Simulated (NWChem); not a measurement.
```json
[
 {"": "A", "SMILES": "CBNC", "formula": "C2H8BN", "geometry optimised at": "B3LYP/6-31G* (spherical d)"},
 {"": "B", "SMILES": "NB(C)C", "formula": "C2H8BN", "geometry optimised at": "B3LYP/6-31G* (spherical d)"},
 {"": "C", "SMILES": "F[C@@H]1C[C@@]1(F)Cl", "formula": "C3H3ClF2", "geometry optimised at": "B3LYP/6-31G* (spherical d)"},
 {"": "D", "SMILES": "N(C)(C)B", "formula": "C2H8BN", "geometry optimised at": "B3LYP/6-31G* (spherical d)"}
]
```

Q: Rank by dipole moment, lowest first, as NWChem gives it at CAM-B3LYP/def2-TZVP. Flexible species stand in one conformer each, which need not be the lowest.

A: B (1.27 D), A (1.65 D), D (1.97 D), C (2.37 D)
